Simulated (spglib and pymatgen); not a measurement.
Total pair distribution g(r) of the ideal crystal, all pairs weighted alike, broadened by a Gaussian of σ = 0.08 Å:

```
r (Å) | g(r)
      1.3 |  0.00
      1.4 |  0.02
      1.5 | ##### 0.30
      1.6 | #################### 1.28
      1.7 | ############################## 1.90
      1.8 | ######################### 1.57
      1.9 | ################## 1.14
      2.0 | ############ 0.78
      2.1 | ###### 0.35
      2.2 | ### 0.20
      2.3 | ##### 0.33
      2.4 | ############ 0.73
      2.5 | ############### 0.97
      2.6 | ################# 1.08
      2.7 | ######################## 1.52
      2.8 | ######################### 1.56
      2.9 | ################## 1.12
      3.0 | ############## 0.89
      3.1 | ################ 1.04
      3.2 | ################### 1.21
      3.3 | #################### 1.24
      3.4 | ##################### 1.32
      3.5 | ##################### 1.34
      3.6 | ################### 1.23
      3.7 | ############### 0.96
      3.8 | ########## 0.60
      3.9 | ######## 0.53
      4.0 | ########### 0.69
      4.1 | ############# 0.80
      4.2 | ################# 1.06
      4.3 | ################### 1.18
      4.4 | ################# 1.07
      4.5 | ################ 0.99
      4.6 | ############### 0.93
      4.7 | ################ 1.00
      4.8 | ################# 1.05
      4.9 | ################# 1.08
      5.0 | ################## 1.11
      5.1 | ############### 0.98
      5.2 | ############### 0.95
      5.3 | ################## 1.16
      5.4 | ################## 1.12
      5.5 | ############### 0.98
      5.6 | ############### 0.96
      5.7 | ############## 0.91
      5.8 | ############# 0.83
      5.9 | ############# 0.84
      6.0 | ############## 0.91
```

Question: Pick the candidate that matches the pair distribution.
A. Rb2Ca2(SiO3)3, Pc (No. 7), a = 6.6699 Å, b = 7.4851 Å, c = 12.2438 Å, α = γ = 90.00°, β = 119.13°
B. CaAl2SiO6, P1 (No. 1), a = 5.3338 Å, b = 8.7431 Å, c = 9.7051 Å, α = 89.61°, β = 74.62°, γ = 89.32°
C. Ca3Si3H2O10, P-1 (No. 2), a = 6.8975 Å, b = 7.0528 Å, c = 9.5652 Å, α = 95.83°, β = 108.49°, γ = 95.54°

Answer: B, CaAl2SiO6, P1 (No. 1), a = 5.3338 Å, b = 8.7431 Å, c = 9.7051 Å, α = 89.61°, β = 74.62°, γ = 89.32°

Other candidates: Rb2Ca2(SiO3)3, DFT-relaxed, Materials Project mp-1020641; Ca3Si3H2O10, DFT-relaxed, Materials Project mp-1202207.

Coordinates from mp-1019572 of the Materials Project (computed, not measured). By spglib and pymatgen, symprec 0.01 Å.
